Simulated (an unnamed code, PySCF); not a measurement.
The pair A = PH3 (SMILES P) (first 4 atoms), B = CH6Si (SMILES C[SiH3]); geometry from B3LYP-D3(BJ)/def2-TZVP.
(charge 0, multiplicity 1):
```xyz
12

P      0.0667    -0.7653     0.7671
H      1.4735    -0.9181     0.6830
H     -0.1426    -2.0926     1.2171
H     -0.1444    -1.0937    -0.5971
C     -0.2616     1.5723     4.1164
Si     0.0120    -0.2324     4.5397
H     -0.4680     1.6849     3.0513
H      0.6210     2.1669     4.3593
H     -1.1069     1.9786     4.6748
H     -1.1827    -1.0445     4.2051
H      0.2927    -0.3950     5.9882
H      1.1670    -0.7822     3.7869
```

Frozen-core correlation.

Run with the unnamed code; PySCF for the dispersion terms.

The monomers are drawn apart, rigid, along the line of their centres of mass. Counterpoise-corrected interaction energies (kcal/mol):

| level | R = 5.375 Å | R = 6.899 Å |
|---|---|---|
| PBE/def2-TZVPPD | -0.2712 | -0.0582 |
| PBE-D3(BJ)/def2-TZVPPD | -0.5685 | -0.1251 |
| wB97M-V/def2-TZVPPD | -0.4463 | -0.1096 |
| CCSD(T)/aug-cc-pV(D+d)Z | -0.4375 | -0.1095 |

**Question.** R is the distance of the centres of mass. Find the local exponent m of E ∝ R⁻ᵐ between the two points.

**Answer.** 
m = ln(E₁/E₂)/ln(R₂/R₁): PBE/def2-TZVPPD 6.2; PBE-D3(BJ)/def2-TZVPPD 6.1; wB97M-V/def2-TZVPPD 5.6; CCSD(T)/aug-cc-pV(D+d)Z 5.6. For scale, two fixed dipoles give m = 3, dipole and quadrupole 4, quadrupoles 5, and dispersion or dipole-induced dipole 6 at long range; at these distances several terms mix, and what is left of overlap and damping shifts m, so it need not match one of them.
